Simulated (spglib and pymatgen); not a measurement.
**Dy$_{2}$Al$_{3}$Cu in R-3m**

```cif
data_Al9Cu3Dy6
_chemical_formula_sum 'Dy6 Al9 Cu3'
_space_group_name_H-M_alt 'R-3m :H'
_space_group_IT_number 166
_space_group_name_Hall '-R 3 2"'
_cell_length_a 5.50836
_cell_length_b 5.50836
_cell_length_c 13.03557
_cell_angle_alpha 90.000
_cell_angle_beta 90.000
_cell_angle_gamma 120.000
loop_
_atom_site_label
_atom_site_type_symbol
_atom_site_symmetry_multiplicity
_atom_site_Wyckoff_symbol
_atom_site_fract_x
_atom_site_fract_y
_atom_site_fract_z
_atom_site_occupancy
Dy1 Dy 6 c 0.00000 0.00000 0.37652 1
Al1 Al 9 d 0.50000 0.50000 0.50000 1
Cu1 Cu 3 a 0.00000 0.00000 0.00000 1
```

### Question
Decompose the zone-centre vibrations into irreducible representations and say which are IR or Raman active.

### Answer
Point group -3m, 6 atoms in the primitive cell, 18 modes. Γ = A1g + Eg + A1u + 4A2u + 5Eu. Acoustic: A2u + Eu. IR active: 3A2u + 4Eu. Raman active: A1g + Eg. Silent: A1u. (Labels as in phonopy's character tables, standard setting.)

Structure: Materials Project mp-1225288, relaxed with DFT. Analysis: spglib and pymatgen, 0.01 Å.
